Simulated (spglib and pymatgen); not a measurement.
```cif
data_Ga6Ni9Sm3
_chemical_formula_sum 'Sm3 Ga6 Ni9'
_space_group_name_H-M_alt 'P-62m'
_space_group_IT_number 189
_space_group_name_Hall 'P -6 -2'
_cell_length_a 8.77217
_cell_length_b 8.77217
_cell_length_c 4.06651
_cell_angle_alpha 90.000
_cell_angle_beta 90.000
_cell_angle_gamma 120.000
loop_
_atom_site_label
_atom_site_type_symbol
_atom_site_symmetry_multiplicity
_atom_site_Wyckoff_symbol
_atom_site_fract_x
_atom_site_fract_y
_atom_site_fract_z
_atom_site_occupancy
Sm1 Sm 2 d 0.33333 0.66667 0.50000 1
Sm2 Sm 1 a 0.00000 0.00000 0.00000 1
Ga1 Ga 3 g 0.27247 0.27247 0.50000 1
Ga2 Ga 3 f 0.00000 0.47592 0.00000 1
Ni1 Ni 6 j 0.20255 0.37187 0.00000 1
Ni2 Ni 3 g 0.71172 0.71172 0.50000 1
```

**Question.** Describe the stacking of atomic layers parallel to (001) and the surface mesh of an ideal cut.

**Answer.** Surface mesh 8.772 Å × 8.772 Å, angle 120.0°, area 66.64 Å². The stacking repeats (up to a lateral shift) every 4.067 Å. Layers (atoms within 0.1 Å grouped), per mesh:

```
layer  height (Å)        atoms  gap to next (Å)
-----  ----------  -----------  ---------------
1            0.00  Ga3 Ni3 Sm2             2.03
2            2.03   Ga3 Ni6 Sm             2.03
```

Coordinates from mp-1219054 of the Materials Project (computed, not measured). Analysis: spglib and pymatgen, 0.01 Å.
